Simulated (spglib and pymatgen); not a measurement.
## Rb₂O₃ in I-42d

Space group I-42d (No. 122); a = b = 8.970 Å, c = 10.383 Å, α = β = γ = 90.00°

| atom | site | symmetry | x | y | z |
|---|---|---|---|---|---|
| Rb | 16e | 1 | 0.3037 | 0.0478 | 0.0485 |
| O | 8c | 2.. | 0.0000 | 0.0000 | 0.0703 |
| O | 16e | 1 | 0.2747 | 0.1274 | 0.3123 |

### Question
How many optical modes are there at Γ, of which symmetry, and which show in IR and Raman spectra?

### Answer
Point group -42m, 20 atoms in the primitive cell, 60 modes. Γ = 7A1 + 7A2 + 7B1 + 7B2 + 16E. Acoustic: B2 + E. IR active: 6B2 + 15E. Raman active: 7A1 + 7B1 + 6B2 + 15E. Silent: 7A2. (Labels as in phonopy's character tables, standard setting.)

### Question
Can this crystal be polar, piezoelectric or chiral, and how many independent tensor components has it?

### Answer
| Item | Value |
|---|---|
| Point group | -42m |
| Centre of inversion | no |
| Chiral (Sohncke) group | no |
| Spontaneous polarisation | forbidden |
| Dielectric tensor | 2 independent; non-zero ε11, ε22, ε33 |
| Piezoelectric tensor | 2 independent; non-zero d14, d25, d36 |
| Elastic tensor | 6 independent; non-zero C11, C12, C13, C22, C23, C33, C44, C55, C66 |

(Cartesian frame: a along x, b in the xy plane; Voigt indices.)

The structure is the DFT-relaxed one (GGA, GGA+U or r2SCAN) of Materials Project entry mp-1188205. Analysis: spglib and pymatgen, 0.01 Å.
